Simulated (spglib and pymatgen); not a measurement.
## CsPdCl₃ structure problem

An unreduced description of a crystal follows.

```xyz
20
Lattice="10.6335 0.0000 0.0000 10.6335 0.0000 -8.6750 -5.3167 6.9003 -4.3375" Properties=species:S:1:pos:R:3 pbc="T T T"
Cl    12.1589     3.7037    -6.1709
Cl     9.1290     5.0918    -6.1709
Cl    12.1589     3.5820   -10.5084
Cl     6.1412     6.5146    -6.1709
Cl     4.7708     3.5820    -6.1709
Cl    15.4043     3.7037   -10.5084
Cl     7.8007     5.0918   -10.5084
Cl    10.7885     6.5146   -10.5084
Cl     6.1412     0.7711    -1.8333
Cl     9.1290     2.1939    -1.8333
Cl    10.7885     0.7711    -6.1709
Cl     7.8007     2.1939    -6.1709
Cs     3.1481     1.2144    -4.0021
Cs    13.7816     1.2144    -8.3396
Cs     3.1481     6.0713    -8.3396
Cs     3.1481     6.0713    -4.0021
Pd    10.0132     4.3587   -10.5084
Pd     6.9165     4.3587    -6.1709
Pd    10.0132     2.9270    -6.1709
Pd    17.5500     2.9270   -10.5084
```

Problem. Determine the space group and list the independent atoms.

Solution. Orthorhombic, point group mmm, Pearson symbol oI40; the primitive cell holds 20 atoms. Sites, in one of the equivalent choices of origin:

Space group Ibam (No. 72); a = 10.633 Å, b = 13.801 Å, c = 8.675 Å, α = 90.00°, β = 90.00°, γ = 90.00°

| atom | site | symmetry | x | y | z |
|---|---|---|---|---|---|
| Cs | 8g | .2. | 0.0000 | 0.3240 | 0.2500 |
| Pd | 8j | ..m | 0.1456 | 0.0519 | 0.5000 |
| Cl | 8j | ..m | 0.0625 | 0.1050 | 0.0000 |
| Cl | 8j | ..m | 0.3474 | 0.0044 | 0.0000 |
| Cl | 8j | ..m | 0.2815 | 0.2919 | 0.0000 |

The structure is the DFT-relaxed one (GGA, GGA+U or r2SCAN) of Materials Project entry mp-29882. (spglib and pymatgen; tolerance 0.01 Å.)
